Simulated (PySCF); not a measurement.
Gas-phase reaction: SiCl + Si₂H₆ + 2 Cl ⇌ 3 SiH₂Cl

Computed with PySCF and rigid-rotor harmonic-oscillator thermochemistry at 1 bar. † marks an energy on the PBE0/def2-TZVP geometry and frequencies. Open shells (unrestricted): SiCl (multiplicity 2, electronic degeneracy 4), Cl (multiplicity 2, electronic degeneracy 6), SiH₂Cl (multiplicity 2); the rest are closed-shell singlets. Spin-orbit splitting is ignored; it lowers the true energy and changes the entropy of SiCl, Cl. B3LYP is the form with VWN-RPA correlation. SiH₂Cl: computed as isolated molecules; such fragments, hydroxides, amides, oligomers or adducts are transient or little studied in the gas. The harmonic model lacks anharmonicity and excited electronic states, which grow with temperature; levels with a mode under 35 cm⁻¹ are left out. Internal rotation in Si₂H₆ is treated as a harmonic vibration of one conformer, which makes the entropy rough.

```
level             ΔE electronic, kJ  ΔH°(298 K), kJ  ΔS°(298 K), J/K  ΔG°(800 K), kJ
----------------  -----------------  --------------  ---------------  --------------
B3LYP/def2-TZVP†               -367            -372              -63            -318
HF/def2-TZVP†                  -311            -316              -63            -262
PBE/def2-TZVP†                 -408            -413              -63            -359
PBE0/def2-QZVP†                -404            -408              -63            -355
PBE0/def2-SVP†                 -378            -383              -63            -329
LDA/def2-TZVP†                 -469            -474              -63            -421
```
ΔH° is lowest at LDA/def2-TZVP† and highest at HF/def2-TZVP†. No reference value is set beside these.
